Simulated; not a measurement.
Job for the program: R-r2SCAN/def2-TZVPPD on CH6Si (SMILES C[SiH3]). Files ending in .json are basis or fitting sets from the Basis Set Exchange.

Input for the program:
```yaml
crystal:
  periodic: [false, false, false]
  atoms:
    - {symbol: C, position_ang: [-0.26160256, 1.57229910, 4.11641753]}
    - {symbol: Si, position_ang: [0.01199474, -0.23244223, 4.53972788]}
    - {symbol: H, position_ang: [-0.46795202, 1.68490936, 3.05128077]}
    - {symbol: H, position_ang: [0.62097824, 2.16688869, 4.35931683]}
    - {symbol: H, position_ang: [-1.10692358, 1.97856963, 4.67480561]}
    - {symbol: H, position_ang: [-1.18272847, -1.04448993, 4.20510217]}
    - {symbol: H, position_ang: [0.29268232, -0.39499711, 5.98816779]}
    - {symbol: H, position_ang: [1.16702225, -0.78219770, 3.78693560]}
basis:
  gaussian:
    orbitals: def2-TZVPPD.json
hamiltonian:
  xc: {name: r2SCAN}
scf: {lower_state_search: off}
```

The log:

```
WARN dft: RAYON_NUM_THREADS=2 ignored (pool sized by the plan → 2); use --threads N
Functional definition: r2SCAN
these checks for a lower state are left out or cut short: stability, starts, cluster_reference, orbital_swaps, neighbouring_geometries, increment
integrals: 0.07 GiB planned
833 factors; their error is unknown
mean field: 0.70 GiB planned
mean field evaluation 1: about -9005.1538 eV, gradient 5.4e1 eV
mean field evaluation 2: about -8999.6379 eV, gradient 6.5e1 eV
mean field evaluation 4: about -9011.7135 eV, gradient 1.4e0 eV
mean field evaluation 8: about -9011.6902 eV, gradient 4.6e-1 eV
mean field evaluation 16: about -9011.6904 eV, gradient 9.7e-6 eV
mean field -9011.69044651 eV, -331.1735155662 hartree, gradient 9.7e-6 eV, S^2 0.000000; 0 other end points of the search recorded, 0 dependent functions left out
reference -9011.69045858 eV, -331.1735160097 hartree; 13, 13 occupied and 174, 174 virtual orbitals, 833 factors
Total energy: -9011.69045858 eV, -331.1735160097 hartree
Checks for a lower state left out: stability, starts, cluster_reference, orbital_swaps, neighbouring_geometries, increment
```

Self-consistency was reached.

Cost: very roughly 3 core-seconds.
